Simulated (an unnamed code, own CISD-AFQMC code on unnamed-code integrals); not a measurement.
CH2, SMILES `[CH2]` (lower triplet) (charge 0, multiplicity 3). This triplet lies 0.39 eV below the relaxed singlet at the level composite: frozen-core CCSD(T) with HF/cc-pV5Z and the correlation energy extrapolated as X^-3 from cc-pVQZ and cc-pV5Z, plus full CI minus CCSD(T) in cc-pVDZ // PBE0-D3(BJ)/def2-TZVP (unnamed code).

Cartesian coordinates (Å):
```xyz
3

C     -0.0007     0.2765     0.0000
H      0.9964    -0.1357     0.0000
H     -0.9957    -0.1408     0.0000
```
Charge 0, spin multiplicity 3.

Frozen-core energies in cc-pVTZ from the unnamed code at a geometry from PBE0-D3(BJ)/def2-TZVP; the HF reference has <S^2> = 2.02 and the T1 diagnostic is 0.011.

```json
[
 {"level": "HF", "energy (Ha)": "-38.93760"},
 {"level": "MP2", "energy (Ha)": "-39.05538"},
 {"level": "CCSD", "energy (Ha)": "-39.07443"},
 {"level": "CCSD(T)", "energy (Ha)": "-39.07783"}
]
```

Q: Estimate the energies of CCSDT, phaseless AFQMC, CISD trial (own CISD-AFQMC code on the unnamed code integrals; ±0.06 mHa) and CCSDT(Q), and give each level's difference from CCSDT(Q).

A: 
```json
[
 {"level": "MP2", "energy (Ha)": "-39.05538", "difference from CCSDT(Q) (mHa)": "23.02"},
 {"level": "CCSD", "energy (Ha)": "-39.07443", "difference from CCSDT(Q) (mHa)": "3.96"},
 {"level": "CCSD(T)", "energy (Ha)": "-39.07783", "difference from CCSDT(Q) (mHa)": "0.56"},
 {"level": "CCSDT", "energy (Ha)": "-39.07832", "difference from CCSDT(Q) (mHa)": "0.07"},
 {"level": "phaseless AFQMC, CISD trial (own CISD-AFQMC code on the unnamed code integrals; ±0.06 mHa)", "energy (Ha)": "-39.07828", "difference from CCSDT(Q) (mHa)": "0.11"},
 {"level": "CCSDT(Q)", "energy (Ha)": "-39.07839", "difference from CCSDT(Q) (mHa)": "0.00"}
]
```
